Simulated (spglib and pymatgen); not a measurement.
```cif
data_Au4Cs4F16
_chemical_formula_sum 'Cs4 Au4 F16'
_space_group_name_H-M_alt 'Immm'
_space_group_IT_number 71
_space_group_name_Hall '-I 2 2'
_cell_length_a 5.33731
_cell_length_b 6.63777
_cell_length_c 12.67704
_cell_angle_alpha 90.000
_cell_angle_beta 90.000
_cell_angle_gamma 90.000
loop_
_atom_site_label
_atom_site_type_symbol
_atom_site_symmetry_multiplicity
_atom_site_Wyckoff_symbol
_atom_site_fract_x
_atom_site_fract_y
_atom_site_fract_z
_atom_site_occupancy
Cs1 Cs 4 j 0.50000 0.00000 0.21660 1
Au1 Au 2 c 0.00000 0.00000 0.50000 1
Au2 Au 2 a 0.00000 0.00000 0.00000 1
F1 F 4 h 0.50000 0.20821 0.00000 1
F2 F 4 i 0.00000 0.00000 0.34675 1
F3 F 8 l 0.00000 0.20225 0.11065 1
```

Treat the ions as point charges Cs +1, Au +3, F -1: what are the Madelung potentials and the lattice sum per formula unit?

Ewald energy -68.85 eV per CsAuF4 (-6643 kJ/mol). Potentials: Cs (4j) -9.72 V, Au (2c) -27.08 V, Au (2a) -27.47 V, F (4h) 12.72 V, F (4i) 10.73 V, F (8l) 11.35 V (zero of potential: the cell average). This is the point-charge term alone, without repulsion, polarisation or covalency.

Coordinates from mp-572767 of the Materials Project (computed, not measured). (spglib and pymatgen; tolerance 0.01 Å.)
